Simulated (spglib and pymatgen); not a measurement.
Space group I4mm (No. 107); a = b = 4.3203 Å, c = 9.5951 Å, α = β = γ = 90.00°

```csv
atom,site,symmetry,x,y,z
Sm,2a,4mm,0.0000,0.0000,0.5765
Si,4b,2mm.,0.0000,0.5000,0.3404
Si,2a,4mm,0.0000,0.0000,0.9761
Pt,2a,4mm,0.0000,0.0000,0.2244
```

Q: Decompose the zone-centre vibrations into irreducible representations and say which are IR or Raman active.

A: Point group 4mm, 5 atoms in the primitive cell, 15 modes. Γ = 4A1 + B1 + 5E. Acoustic: A1 + E. IR active: 3A1 + 4E. Raman active: 3A1 + B1 + 4E. Silent: none. (Labels as in phonopy's character tables, standard setting.)

The structure is the DFT-relaxed one (GGA, GGA+U or r2SCAN) of Materials Project entry mp-1207214. (spglib and pymatgen; tolerance 0.01 Å.)
